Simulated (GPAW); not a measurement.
# 1 ML Cr on Ir(111), hcp site, 2 substrate layers: cost and accuracy of the functional

Two starts of 1 ML Cr on Ir(111), hcp site, 2 substrate layers are run at each set of the functional. What moves?

Method: several functionals; plane waves with GPAW's PAW setups, scalar-relativistic, in GPAW 26.7.0.

## (1) Set-up

The cell holds 3 atoms: 2 Ir and 1 Cr. Cell: a = 2.709 Å, b = 2.709 Å, c = 18.332 Å, α = 90.0°, β = 90.0°, γ = 120.0°. pseudomorphic film on the substrate's lattice, hard-sphere layer spacings, unrelaxed, 14 A of vacuum. Vacuum lies along c.

## (2) Set 1 (LDA), start ferro +

Each set takes another functional on the same cell and mesh.

Input file order1.py:

```python
import json
import numpy as np
from ase import Atoms
from ase.parallel import paropen, parprint
from gpaw import GPAW

atoms = Atoms(['Ir', 'Ir', 'Cr'],
    cell=[[2.709068, 0.0, 0.0],
         [-1.354534, 2.346121, 0.0],
         [0.0, 0.0, 18.331949]],
    scaled_positions=[[0.0, 0.0, 0.381847],
         [0.666667, 0.333333, 0.502508],
         [0.0, 0.0, 0.618153]],
    pbc=True,
    magmoms=[0.0, 0.0, 2.5])
atoms.calc = GPAW(mode={'name': 'pw', 'ecut': 550},
    xc='LDA',
    kpts={'size': (12, 12, 1), 'gamma': True},
    occupations={'name': 'fermi-dirac', 'width': 0.15},
    convergence={'density': 0.001, 'energy': 1e-05},
    maxiter=200,
    symmetry={'tolerance': 1e-4},
    txt='order1.txt')
e = atoms.get_potential_energy(force_consistent=True)
res = {'free_energy': e, 'energy_sigma0': atoms.get_potential_energy(), 'fermi_energy': atoms.calc.get_fermi_level()}
res['moments'] = atoms.get_magnetic_moments().tolist()
res['total'] = atoms.get_magnetic_moment()
parprint('site moments (muB):', np.round(res['moments'], 3))
parprint(f"total moment: {res['total']:.3f} muB")
parprint(f'free energy: {e:.6f} eV')
atoms.calc.write('order1.gpw')
with paropen('results.json', 'w') as f:
    json.dump(res, f)
```

The run is started by

```bash
OMP_NUM_THREADS=1 mpirun -n 2 gpaw python order1.py > order1.log
```

Numbers of over 12 decimals in the logs are rounded to 6 here.

What it wrote:

```text
site moments (muB): [-0. -0.  0.]
total moment: 0.000 muB
free energy: -29.676583 eV

--- order1.txt ---
Input parameters:
  mode=PW(ecut=550),
  convergence={'density': 0.001, 'energy': 1e-05},
  kpts=MonkhorstPack(size=(12, 12, 1), gamma=True),
  maxiter=200,
  occupations=Occupations(name='fermi-dirac', width=0.15),
  symmetry=Symmetry(tolerance=0.0001),
  xc=XC(name='LDA')

Diagonalizing LCAO Hamiltonian
Converting LCAO to pw mode

       Cr

           Ir

       Ir

Atoms  # Å, Bohr magnetons
|   | symbol |        x |        y |         z |    initial magnetic moments |
|---|--------|----------|----------|-----------|-----------------------------|
| 0 |     Ir | 0.000000 | 0.000000 |  7.000000 | ( 0.0000,  0.0000,  0.0000) |
| 1 |     Ir | 1.354535 | 0.782040 |  9.211951 | ( 0.0000,  0.0000,  0.0000) |
| 2 |     Cr | 0.000000 | 0.000000 | 11.331949 | ( 0.0000,  0.0000,  2.5000) |

Unit cell  # Å
| periodic |         x |        y |         z |   lengths |     angles |
|----------|-----------|----------|-----------|-----------|------------|
|      yes |  2.709068 | 0.000000 |  0.000000 |  2.709068 |  90.000000 |
|      yes | -1.354534 | 2.346121 |  0.000000 |  2.709067 |  90.000000 |
|      yes |  0.000000 | 0.000000 | 18.331949 | 18.331949 | 120.000007 |

Number of symmetries: 6

BZ-sampling:
  Number of BZ points: 144
  Number of IBZ points: 19

  Monkhorst-Pack size: [12, 12, 1]
  Monkhorst-Pack shift: [0.041667, 0.041667, 0.0]

Plane wave coefficients: 3441
Cutoff: 550.0 eV

Spin-components: 2 (collinear spins)
Bands:           28
Projectors:      18
Spin-degeneracy: 1
Datatype:        complex128

Parallelization:
  kpt:    2
  domain: 1
  band:   1

Density:
  Valence electrons: 36.0
  Components: 2
  Grid points: [ 15  15 100]
  Charge: 0.0  # |e|

Potential:
  Grid points: [ 15  15 100]

[... setups left out ...]
Reference energy: -996951.159285  # eV

eigensolver:
  PPCG
  Converge bands: occupied
  niter=2

density mixing:
  MSR1-Mixer
  Pratt-step length: 0.05
  Maximum mixing coefficient: 0.75
  Old densities: 10
  SVD Regularization: 0.005
  Good broyden scale: 1.0
  Trust region scale: 1.0
  Backstep threshold: 4.0
  History deletion threshold: 6.0
  Fourier metric: weight=20.0, sigma=0.015

occupation numbers:
  Fermi-Dirac:
    width: 0.1500  # eV

poisson solver:
  ecut: 4400.0  # eV

xc functional:
  name: None

convergence criteria:
- Maximum integral of absolute [dens]ity change: 0.001 electrons / valence electron
- Maximum [total energy] change in last 3 cyles: 1e-05 eV / valence electron
- Maximum integral of absolute [eigenst]ate change: 4e-08 eV^2 / valence electron
maximum number of iterations: 200

SCF iterations
|iter     |      energy | eigst |  dens |  magmom |
|---------|-------------|-------|-------|---------|
|iter:   1|       0s |  -37.233583 | +0.29 |       |  +2.4863|
|iter:   2|       4s |  -57.706529 | -0.12 | -0.59 |  +2.4240|
|iter:   3|       9s |  -31.836732 | -0.76 | -0.46 |  +2.4161|
|iter:   4|      13s |  -29.950454 | -1.64 | -0.86 |  +2.3964|
|iter:   5|      17s |  -31.397796 | -1.59 | -1.07 |  +2.2619|
|iter:   6|      21s |  -30.322894 | -1.17 | -0.88 |  +2.1390|
|iter:   7|      26s |  -29.794666 | -1.73 | -0.97 |  +2.0863|
|iter:   8|      30s |  -29.674384 | -1.67 | -1.13 |  +1.9478|
|iter:   9|      34s |  -29.424412 | -2.14 | -1.18 |  +1.8353|
|iter:  10|      38s |  -29.384453 | -2.67 | -1.42 |  +1.6416|
|iter:  11|      43s |  -29.411923 | -2.76 | -1.70 |  +1.4363|
|iter:  12|      47s |  -29.446315 | -2.91 | -1.80 |  +1.1965|
|iter:  13|      51s |  -29.454880 | -2.86 | -1.77 |  +0.9473|
|iter:  14|      55s |  -29.801138 | -2.55 | -1.91 |  +0.6460|
|iter:  15|      59s |  -29.488850 | -2.91 | -1.27 |  +0.6035|
|iter:  16|      64s |  -29.505493 | -2.81 | -1.80 |  +0.1869|
|iter:  17|      68s |  -29.520562 | -2.73 | -1.73 |  +0.0100|
|iter:  18|      72s |  -29.505396 | -3.01 | -1.95 |  -0.1168|
|iter:  19|      76s |  -29.505993 | -3.53 | -2.42 |  -0.0657|
|iter:  20|      81s |  -29.509922 | -3.80 | -2.41 |  +0.0008|
|iter:  21|      85s |  -29.506067 | -4.09 | -2.41 |  -0.0126|
|iter:  22|      89s |  -29.506350 | -4.95 | -2.99 |  -0.0235|
|iter:  23|      93s |  -29.505966 | -4.76 | -3.16c|  -0.0112|
|iter:  24|      97s |  -29.506316 | -5.16 | -3.31c|  +0.0012|
|iter:  25|     102s |  -29.506240c| -6.65 | -3.74c|  +0.0007|
|iter:  26|     106s |  -29.506271c| -7.36 | -4.23c|  +0.0006|
|iter:  27|     109s |  -29.506243c| -7.53c| -4.25c|  +0.0002|

Converged in 27 steps
Energy contributions relative to reference atoms: (reference = -996951.159285)

Energy contributions:
  Kinetic:         -26.993984
  Coulomb:          19.093609
  Zero:             -0.427741
  External:          0.000000
  Xc:              -21.007785
  Entropy:          -0.340681
  Spinorbit:         0.000000
  ----------------------------
  Free energy:     -29.676583
  Extrapolated:    -29.506243

dipole moment: (-4.608805, -16.424626, 0.044485)  # |e|*Ang

Total magnetic moment: (0.000000, 0.000000, 0.000153)

Local magnetic moments
|        x |        y |         z |
|----------|----------|-----------|
| 0.000000 | 0.000000 | -0.000070 |  # Ir   0
| 0.000000 | 0.000000 | -0.000027 |  # Ir   1
| 0.000000 | 0.000000 |  0.000168 |  # Cr   2

Fermi level: 1.055
Eigenvalues  # (at kpt = [-0.000, -0.000, 0.000])
| band index |      eig [eV] | occ [0-1] |      eig [eV] | occ [0-1] |
|------------|---------------|-----------|---------------|-----------|
|          0 |       -48.727 |     1.000 |       -48.727 |     1.000 |
|        ... |               |           |               |           |
|         12 |        -1.953 |     1.000 |        -1.953 |     1.000 |
|         13 |        -1.953 |     1.000 |        -1.953 |     1.000 |
|         14 |        -0.526 |     1.000 |        -0.526 |     1.000 |
|         15 |        -0.196 |     1.000 |        -0.196 |     1.000 |
|         16 |        -0.196 |     1.000 |        -0.196 |     1.000 |
|         17 |         0.479 |     0.979 |         0.479 |     0.979 |
|         18 |         0.916 |     0.717 |         0.916 |     0.717 |
|         19 |         0.916 |     0.717 |         0.916 |     0.717 |
|         20 |         1.532 |     0.040 |         1.532 |     0.040 |
|         21 |         1.597 |     0.026 |         1.597 |     0.026 |
|         22 |         1.597 |     0.026 |         1.597 |     0.026 |
|         23 |         2.301 |     0.000 |         2.301 |     0.000 |
|         24 |         2.301 |     0.000 |         2.301 |     0.000 |
|         25 |         6.041 |     0.000 |         6.041 |     0.000 |
|         26 |         6.735 |     0.000 |         6.735 |     0.000 |
|         27 |         7.696 |     0.000 |         7.688 |     0.000 |

No gap
No difference between direct/indirect transitions
```

The job ended after 2 min (2 MPI ranks of Arm Neoverse N1, shared host; peak memory 0.48 GiB).

Spin moment in the augmentation sphere by atom:

| atom | spin moment in the augmentation sphere (μB) |
| --- | --- |
| Ir1 | -0.0001 |
| Ir2 | 0.0000 |
| Cr3 | 0.0002 |

This step gave:

```yaml
final_state: non-magnetic
```

After 27 cycles the seed has died away: no moment is left.

## (3) Set 1 (LDA), start antiferro q=(0,1/2,0) +-

The second start gives the energy difference between the two end states, the quantity that is followed from set to set. Its q is in fractions of the reciprocal vectors of the first run's cell.

Input file order2.py:

```python
import json
import numpy as np
from ase import Atoms
from ase.parallel import paropen, parprint
from gpaw import GPAW

atoms = Atoms(['Ir', 'Ir', 'Ir', 'Ir', 'Cr', 'Cr'],
    cell=[[2.709068, 0.0, 0.0],
         [-2.709068, 4.692242, 0.0],
         [0.0, 0.0, 18.331949]],
    scaled_positions=[[0.0, 0.0, 0.381847],
         [0.0, 0.5, 0.381847],
         [0.666667, 0.1666665, 0.502508],
         [0.666667, 0.6666665, 0.502508],
         [0.0, 0.0, 0.618153],
         [0.0, 0.5, 0.618153]],
    pbc=True,
    magmoms=[0.0, 0.0, 0.0, 0.0, 2.5, -2.5])
atoms.calc = GPAW(mode={'name': 'pw', 'ecut': 550},
    xc='LDA',
    kpts={'size': (12, 6, 1), 'gamma': True},
    occupations={'name': 'fermi-dirac', 'width': 0.15},
    convergence={'density': 0.001, 'energy': 1e-05},
    maxiter=200,
    symmetry={'tolerance': 1e-4},
    txt='order2.txt')
e = atoms.get_potential_energy(force_consistent=True)
res = {'free_energy': e, 'energy_sigma0': atoms.get_potential_energy(), 'fermi_energy': atoms.calc.get_fermi_level()}
res['moments'] = atoms.get_magnetic_moments().tolist()
res['total'] = atoms.get_magnetic_moment()
parprint('site moments (muB):', np.round(res['moments'], 3))
parprint(f"total moment: {res['total']:.3f} muB")
parprint(f'free energy: {e:.6f} eV')
atoms.calc.write('order2.gpw')
with paropen('results.json', 'w') as f:
    json.dump(res, f)
```

The run is started by

```bash
OMP_NUM_THREADS=1 mpirun -n 2 gpaw python order2.py > order2.log
```

What it wrote:

```text
site moments (muB): [ 0.023 -0.023 -0.023  0.023  1.966 -1.966]
total moment: 0.000 muB
free energy: -59.470699 eV

--- order2.txt ---
Input parameters:
  mode=PW(ecut=550),
  convergence={'density': 0.001, 'energy': 1e-05},
  kpts=MonkhorstPack(size=(12, 6, 1), gamma=True),
  maxiter=200,
  occupations=Occupations(name='fermi-dirac', width=0.15),
  symmetry=Symmetry(tolerance=0.0001),
  xc=XC(name='LDA')

Diagonalizing LCAO Hamiltonian
Converting LCAO to pw mode

        Cr
          Cr
            Ir
              Ir

        Ir
          Ir

Atoms  # Å, Bohr magnetons
|   | symbol |         x |        y |         z |    initial magnetic moments |
|---|--------|-----------|----------|-----------|-----------------------------|
| 0 |     Ir |  0.000000 | 0.000000 |  7.000000 | ( 0.0000,  0.0000,  0.0000) |
| 1 |     Ir | -1.354534 | 2.346121 |  7.000000 | ( 0.0000,  0.0000,  0.0000) |
| 2 |     Ir |  1.354535 | 0.782040 |  9.211951 | ( 0.0000,  0.0000,  0.0000) |
| 3 |     Ir |  0.000001 | 3.128161 |  9.211951 | ( 0.0000,  0.0000,  0.0000) |
| 4 |     Cr |  0.000000 | 0.000000 | 11.331949 | ( 0.0000,  0.0000,  2.5000) |
| 5 |     Cr | -1.354534 | 2.346121 | 11.331949 | ( 0.0000,  0.0000, -2.5000) |

Number of symmetries: 1

BZ-sampling:
  Number of BZ points: 72
  Number of IBZ points: 38

  Monkhorst-Pack size: [12, 6, 1]
  Monkhorst-Pack shift: [0.041667, 0.083333, 0.0]

Plane wave coefficients: 6866
Cutoff: 550.0 eV

Spin-components: 2 (collinear spins)
Bands:           48
Projectors:      36
Spin-degeneracy: 1
Datatype:        complex128

Parallelization:
  kpt:    2
  domain: 1
  band:   1

Density:
[...]
Converged in 39 steps
Energy contributions relative to reference atoms: (reference = -1993902.318570)

Energy contributions:
  Kinetic:         -36.229893
  Coulomb:          23.875470
  Zero:             -0.894550
  External:          0.000000
  Xc:              -45.556420
  Entropy:          -0.665306
  Spinorbit:         0.000000
  ----------------------------
  Free energy:     -59.470699
  Extrapolated:    -59.138046

dipole moment: (-9.193492, -32.787697, 0.092086)  # |e|*Ang

Total magnetic moment: (0.000000, 0.000000, 0.000001)

Local magnetic moments
|        x |        y |         z |
|----------|----------|-----------|
| 0.000000 | 0.000000 |  0.023173 |  # Ir   0
| 0.000000 | 0.000000 | -0.023173 |  # Ir   1
| 0.000000 | 0.000000 | -0.022609 |  # Ir   2
| 0.000000 | 0.000000 |  0.022609 |  # Ir   3
| 0.000000 | 0.000000 |  1.965807 |  # Cr   4
| 0.000000 | 0.000000 | -1.965807 |  # Cr   5

Fermi level: 1.071
Eigenvalues  # (at kpt = [-0.000, 0.000, 0.000])
| band index |      eig [eV] | occ [0-1] |      eig [eV] | occ [0-1] |
|------------|---------------|-----------|---------------|-----------|
|          0 |       -48.935 |     1.000 |       -48.935 |     1.000 |
|        ... |               |           |               |           |
|         27 |        -0.710 |     1.000 |        -0.710 |     1.000 |
|         28 |        -0.276 |     1.000 |        -0.276 |     1.000 |
|         29 |        -0.178 |     1.000 |        -0.178 |     1.000 |
|         30 |        -0.058 |     0.999 |        -0.058 |     0.999 |
[...]
|         40 |         1.852 |     0.005 |         1.852 |     0.005 |
|         41 |         2.258 |     0.000 |         2.258 |     0.000 |
|         42 |         2.735 |     0.000 |         2.735 |     0.000 |
|        ... |               |           |               |           |
|         47 |         3.575 |     0.000 |         3.575 |     0.000 |

No gap
No difference between direct/indirect transitions
```

The job ended after 22 min (2 MPI ranks; peak memory 1 GiB; 44 min of CPU time).

Spin moment in the augmentation sphere by atom:

| atom | spin moment in the augmentation sphere (μB) |
| --- | --- |
| Ir1 | 0.02 |
| Ir2 | -0.02 |
| Ir3 | -0.02 |
| Ir4 | 0.02 |
| Cr5 | 1.97 |
| Cr6 | -1.97 |

Numbers from this step:

```
magnetization : 0 μB
final state   : antiferromagnetic
```

This start lies -58.8 meV a seeded atom from the first; its largest moment is 1.97 μB.

## (4) Set 2 (revPBE), start ferro +

order1.py is the script of step 2 with these lines changed:

```diff
@@ -16,3 +16,3 @@
 atoms.calc = GPAW(mode={'name': 'pw', 'ecut': 550},
-    xc='LDA',
+    xc='revPBE',
     kpts={'size': (12, 12, 1), 'gamma': True},
```

The run is started by

```bash
OMP_NUM_THREADS=1 mpirun -n 2 gpaw python order1.py > order1.log
```

What it wrote:

```text
site moments (muB): [-0.    -0.    -0.001]
total moment: -0.001 muB
free energy: -24.846812 eV

--- order1.txt ---
Input parameters:
  mode=PW(ecut=550),
  convergence={'density': 0.001, 'energy': 1e-05},
  kpts=MonkhorstPack(size=(12, 12, 1), gamma=True),
  maxiter=200,
  occupations=Occupations(name='fermi-dirac', width=0.15),
  symmetry=Symmetry(tolerance=0.0001),
  xc=XC(name='revPBE')

[...]
|         14 |        -0.088 |     1.000 |        -0.088 |     1.000 |
|         15 |         0.235 |     1.000 |         0.235 |     1.000 |
[...]
|         24 |         2.709 |     0.000 |         2.709 |     0.000 |
|         25 |         6.040 |     0.000 |         6.040 |     0.000 |
|         26 |         6.704 |     0.000 |         6.704 |     0.000 |
|         27 |         7.827 |     0.000 |         7.826 |     0.000 |

No gap
No difference between direct/indirect transitions

[key lines of the parts left out:]
Free energy:     -24.846812
Converged in 46 steps
dipole moment: (-4.573315, -16.349869, 0.040983)  # |e|*Ang
Fermi level: 1.486
```

The job ended after 3.5 min (2 MPI ranks; peak memory 0.5 GiB).

This step gave:

```yaml
final_state: non-magnetic
```

After 46 cycles the seed has died away: no moment is left.

## (5) Set 2 (revPBE), start antiferro q=(0,1/2,0) +-

order2.py is the script of step 3 with these lines changed:

```diff
@@ -19,3 +19,3 @@
 atoms.calc = GPAW(mode={'name': 'pw', 'ecut': 550},
-    xc='LDA',
+    xc='revPBE',
     kpts={'size': (12, 6, 1), 'gamma': True},
```

The run is started by

```bash
OMP_NUM_THREADS=1 mpirun -n 2 gpaw python order2.py > order2.log
```

What it wrote:

```text
site moments (muB): [ 0.05  -0.05  -0.03   0.03   2.591 -2.591]
total moment: -0.000 muB
free energy: -50.170101 eV

--- order2.txt ---
Input parameters:
  mode=PW(ecut=550),
  convergence={'density': 0.001, 'energy': 1e-05},
  kpts=MonkhorstPack(size=(12, 6, 1), gamma=True),
  maxiter=200,
  occupations=Occupations(name='fermi-dirac', width=0.15),
  symmetry=Symmetry(tolerance=0.0001),
  xc=XC(name='revPBE')

[...]
|         30 |         0.408 |     0.999 |         0.408 |     0.999 |
[...]
|         40 |         2.460 |     0.002 |         2.459 |     0.002 |
|         41 |         2.719 |     0.000 |         2.719 |     0.000 |
|         42 |         3.175 |     0.000 |         3.175 |     0.000 |
|        ... |               |           |               |           |
|         47 |         4.453 |     0.000 |         4.453 |     0.000 |

No gap
No difference between direct/indirect transitions

[key lines of the parts left out:]
Free energy:     -50.170101
Converged in 34 steps
dipole moment: (-9.097988, -32.580747, 0.080973)  # |e|*Ang
Fermi level: 1.499
```

Elapsed: 20 min, on 2 MPI ranks; peak memory 1 GiB; 39 min of CPU time.

This step gave:

* magnetization: 0 μB
* final state: antiferromagnetic
* largest moment: 2.591 μB

This start lies -238.2 meV a seeded atom from the first, a change of -179.5 meV since set 1; its largest moment is 2.59 μB.

## (6) Set 3 (PBE), start ferro +

order1.py is the script of step 4 with these lines changed:

```diff
@@ -16,3 +16,3 @@
 atoms.calc = GPAW(mode={'name': 'pw', 'ecut': 550},
-    xc='revPBE',
+    xc='PBE',
     kpts={'size': (12, 12, 1), 'gamma': True},
```

The run is started by

```bash
OMP_NUM_THREADS=1 mpirun -n 2 gpaw python order1.py > order1.log
```

What it wrote:

```text
site moments (muB): [-0.    -0.    -0.001]
total moment: -0.001 muB
free energy: -26.146647 eV

--- order1.txt ---
Input parameters:
  mode=PW(ecut=550),
  convergence={'density': 0.001, 'energy': 1e-05},
  kpts=MonkhorstPack(size=(12, 12, 1), gamma=True),
  maxiter=200,
  occupations=Occupations(name='fermi-dirac', width=0.15),
  symmetry=Symmetry(tolerance=0.0001),
  xc=XC(name='PBE')

Diagonalizing LCAO Hamiltonian
[...]
|         14 |        -0.195 |     1.000 |        -0.196 |     1.000 |
|         15 |         0.131 |     1.000 |         0.130 |     1.000 |
[...]
|         24 |         2.612 |     0.000 |         2.611 |     0.000 |
|         25 |         6.094 |     0.000 |         6.094 |     0.000 |
|         26 |         6.758 |     0.000 |         6.757 |     0.000 |
|         27 |         7.813 |     0.000 |         7.813 |     0.000 |

No gap
No difference between direct/indirect transitions

[key lines of the parts left out:]
Free energy:     -26.146647
Converged in 31 steps
dipole moment: (-4.580880, -16.370532, 0.040394)  # |e|*Ang
Fermi level: 1.381
```

It took 2.4 min on 2 MPI ranks; peak memory 0.5 GiB.

This step gave:

| Quantity | Value |
| --- | --- |
| final state | non-magnetic |

After 31 cycles the seed has died away: no moment is left.

## (7) Set 3 (PBE), start antiferro q=(0,1/2,0) +-

order2.py is the script of step 5 with these lines changed:

```diff
@@ -19,3 +19,3 @@
 atoms.calc = GPAW(mode={'name': 'pw', 'ecut': 550},
-    xc='revPBE',
+    xc='PBE',
     kpts={'size': (12, 6, 1), 'gamma': True},
```

The run is started by

```bash
OMP_NUM_THREADS=1 mpirun -n 2 gpaw python order2.py > order2.log
```

What it wrote:

```text
site moments (muB): [ 0.045 -0.045 -0.028  0.028  2.485 -2.485]
total moment: 0.000 muB
free energy: -52.678086 eV

--- order2.txt ---
Input parameters:
  mode=PW(ecut=550),
  convergence={'density': 0.001, 'energy': 1e-05},
  kpts=MonkhorstPack(size=(12, 6, 1), gamma=True),
  maxiter=200,
  occupations=Occupations(name='fermi-dirac', width=0.15),
  symmetry=Symmetry(tolerance=0.0001),
  xc=XC(name='PBE')

[...]
|         30 |         0.299 |     0.999 |         0.299 |     0.999 |
[...]
|         40 |         2.307 |     0.002 |         2.307 |     0.002 |
|         41 |         2.613 |     0.000 |         2.613 |     0.000 |
|         42 |         3.075 |     0.000 |         3.075 |     0.000 |
|        ... |               |           |               |           |
|         47 |         4.263 |     0.000 |         4.263 |     0.000 |

No gap
No difference between direct/indirect transitions

[key lines of the parts left out:]
Free energy:     -52.678086
Converged in 30 steps
dipole moment: (-9.117699, -32.634749, 0.082107)  # |e|*Ang
Fermi level: 1.398
```

Wall time 17 min (2 MPI ranks); peak memory 1 GiB.

Read from the output:

* magnetization: 0 μB
* final state: antiferromagnetic
* largest moment: 2.485 μB

This start lies -192.4 meV a seeded atom from the first, a change of +45.8 meV since set 2; its largest moment is 2.48 μB.

[end of part 1 of 2]

[Logs and program files are shortened in this print: banners, set-up blocks, solver, clock and traceback lines can be left out without a mark of their own.]

[Logs are printed without paths, hosts, clocks, repeated set-up lines and the standing remarks that a program may print on its own settings, such as how far it seeks lower states.]

[Hosts, paths, dates, database ids (printed as entryN), source tags and the programs' standing remarks are cut or masked in the printed files.]

[Where a cell is said to come from a database of computed structures, the database is the Materials Project.]
